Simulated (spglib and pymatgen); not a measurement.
Space group I4/mmm (No. 139); a = b = 4.284 Å, c = 21.995 Å, α = β = γ = 90.00°

```tsv
atom	site	symmetry	x	y	z
K	4e	4mm	0.0000	0.0000	0.3138
Rb	2b	4/mmm	0.0000	0.0000	0.5000
Mn	4e	4mm	0.0000	0.0000	0.0992
F	8g	2mm.	0.0000	0.5000	0.0987
F	4e	4mm	0.0000	0.0000	0.1953
F	2a	4/mmm	0.0000	0.0000	0.0000
```

Task: Decompose the zone-centre vibrations into irreducible representations and say which are IR or Raman active.

Result: Point group 4/mmm, 12 atoms in the primitive cell, 36 modes. Γ = 4A1g + B1g + 5Eg + 6A2u + B2u + 7Eu. Acoustic: A2u + Eu. IR active: 5A2u + 6Eu. Raman active: 4A1g + B1g + 5Eg. Silent: B2u. (Labels as in phonopy's character tables, standard setting.)

Structure: Materials Project mp-558227, relaxed with DFT. Analysis: spglib and pymatgen, 0.01 Å.
